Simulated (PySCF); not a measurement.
Gas-phase reaction: GaH(CH3)2 + 4 C = GaH + C6H6

Method: PySCF energies plus ideal-gas RRHO corrections (1 bar). † marks an energy on the PBE0/def2-TZVP geometry and frequencies; other levels use their own. CCSD(T) freezes the core. 6-31G* has spherical d functions here. Open shells (unrestricted): C (multiplicity 3, electronic degeneracy 9); the rest are closed-shell singlets. Spin-orbit splitting is ignored; it lowers the true energy and changes the entropy of C. B3LYP is the form with VWN-RPA correlation. Ga: all electrons, no relativistic terms. Methyl groups turn as free rotors in GaH(CH3)2. GaH(CH3)2, GaH: computed as isolated molecules; such fragments, hydroxides, amides, oligomers or adducts are transient or little studied in the gas. CCSD(T) isn't extrapolated to the basis-set limit. The harmonic model lacks anharmonicity and excited electronic states, which grow with temperature; levels with a mode under 35 cm⁻¹ are left out.

ΔH° and ΔS° at 298 K: B3LYP/6-31G* -2622 kJ, -484 J/K; BLYP/def2-TZVP† -2624 kJ, -484 J/K; CCSD(T)/def2-SVP† -2523 kJ, -484 J/K.

With the heat capacities included, give log10 K (1 bar) at 500, 600, 1200, 1600, 2000 K from B3LYP/6-31G*, BLYP/def2-TZVP†, CCSD(T)/def2-SVP†.


| T (K) | B3LYP/6-31G* | BLYP/def2-TZVP† | CCSD(T)/def2-SVP† |
|---|---|---|---|
| 500 | 248.4 | 248.5 | 237.9 |
| 600 | 202.5 | 202.6 | 193.8 |
| 1200 | 87.7 | 87.7 | 83.3 |
| 1600 | 59.0 | 59.0 | 55.7 |
| 2000 | 41.8 | 41.8 | 39.1 |
